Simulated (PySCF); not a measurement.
Gas-phase reaction: NO → N + O

Computed with PySCF (xtb for GFN2) and rigid-rotor harmonic-oscillator thermochemistry at 1 bar. Table values come from the NASA 1993 polynomials. † marks an energy on the PBE0/def2-TZVP geometry and frequencies; other levels use their own. MP2 freezes the core. 6-31G* has spherical d functions here. Open shells (unrestricted): NO (multiplicity 2, electronic degeneracy 4), N (multiplicity 4), O (multiplicity 3, electronic degeneracy 9). GFN2 has no spin-polarisation term. Spin-orbit splitting is ignored; it lowers the true energy and changes the entropy of NO, O. B3LYP is the form with VWN-RPA correlation. MP2 isn't extrapolated to the basis-set limit; its ΔH°(298 K) is 595.5 kJ in def2-SVP and 628.5 kJ in def2-TZVPP. The harmonic model lacks anharmonicity and excited electronic states, which grow with temperature; levels with a mode under 35 cm⁻¹ are left out.

ΔH° and ΔS° at 298 K: table 631 kJ, 104 J/K; B3LYP/6-31G* 629 kJ, 104 J/K; GFN2-xTB 1186 kJ, 104 J/K; M06-2X/def2-TZVP† 627 kJ, 104 J/K; MP2/def2-SVP† 596 kJ, 104 J/K.

**Question.** With the heat capacities included, give log10 K at 500, 800, 1600, 1800, 2000 K for each.

**Answer.** 
```csv
T (K),table,B3LYP/6-31G*,GFN2-xTB,M06-2X/def2-TZVP†,MP2/def2-SVP†
500,-60.4,-60.3,-118.4,-60.0,-56.7
800,-35.5,-35.4,-71.8,-35.3,-33.2
1600,-14.7,-14.6,-32.8,-14.5,-13.5
1800,-12.4,-12.3,-28.5,-12.2,-11.3
2000,-10.5,-10.4,-25.0,-10.4,-9.5
```
Ten kJ in ΔG° is worth 1.04 decades in K at 500 K and 0.26 at 2000 K. Holding ΔH° and ΔS° at their 298 K values would give -11.1 (table), -11.0 (B3LYP/6-31G*), -25.6 (GFN2-xTB) at 2000 K.
